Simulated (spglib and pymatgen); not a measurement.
```cif
data_Re10Zr20
_chemical_formula_sum 'Zr20 Re10'
_space_group_name_H-M_alt 'P42/mnm'
_space_group_IT_number 136
_space_group_name_Hall '-P 4n 2n'
_cell_length_a 10.22281
_cell_length_b 10.22281
_cell_length_c 5.68210
_cell_angle_alpha 90.000
_cell_angle_beta 90.000
_cell_angle_gamma 90.000
loop_
_atom_site_label
_atom_site_type_symbol
_atom_site_symmetry_multiplicity
_atom_site_Wyckoff_symbol
_atom_site_fract_x
_atom_site_fract_y
_atom_site_fract_z
_atom_site_occupancy
Zr1 Zr 4 f 0.39862 0.39862 0.00000 1
Zr2 Zr 8 i 0.12990 0.46531 0.00000 1
Zr3 Zr 8 j 0.18191 0.18191 0.25074 1
Re1 Re 2 a 0.00000 0.00000 0.00000 1
Re2 Re 8 i 0.06920 0.75155 0.00000 1
```

Q: Compute the powder pattern for Ag Kα radiation (λ = 0.560885 Å).

A: Simulated powder pattern, Ag Kα, λ = 0.560885 Å (kinematic, ideal powder, no thermal factors, no anomalous dispersion; the 30 strongest lines at most, above 1 %, up to 2θ = 30°):

```
2θ (°)  d (Å)  I/Imax (%)          hkl
------  -----  ----------  -----------
6.47    4.966          39        (101)
7.03    4.572         7.5        (210)
7.20    4.467          11        (111)
11.33   2.841          33        (002)
12.97   2.483          20        (202)
12.99   2.479          57        (410)
13.35   2.413          62        (212)
13.37   2.410          21        (330)
14.18   2.272         100        (411)
14.43   2.234          12        (222)
14.53   2.218          60        (331)
15.10   2.134          10        (312)
17.06   1.891          11        (511)
17.92   1.801         9.1        (521)
21.48   1.505          32        (413)
21.67   1.492          19        (532)
21.71   1.489          20        (333)
22.13   1.461          14        (602)
22.36   1.446         7.9        (612)
22.77   1.421          14        (004)
23.04   1.404          14        (720)
23.09   1.401          13  (551)+(711)
23.74   1.363          14        (721)
26.15   1.240          15        (820)
26.30   1.233          15        (414)
26.92   1.205         7.3        (660)
28.03   1.158          13  (742)+(812)
28.58   1.136         9.1        (822)
28.79   1.128         7.8        (723)
29.87   1.088         8.7  (761)+(921)
```

Structure: Materials Project mp-1193848, relaxed with DFT. Analysis: spglib and pymatgen, 0.01 Å.
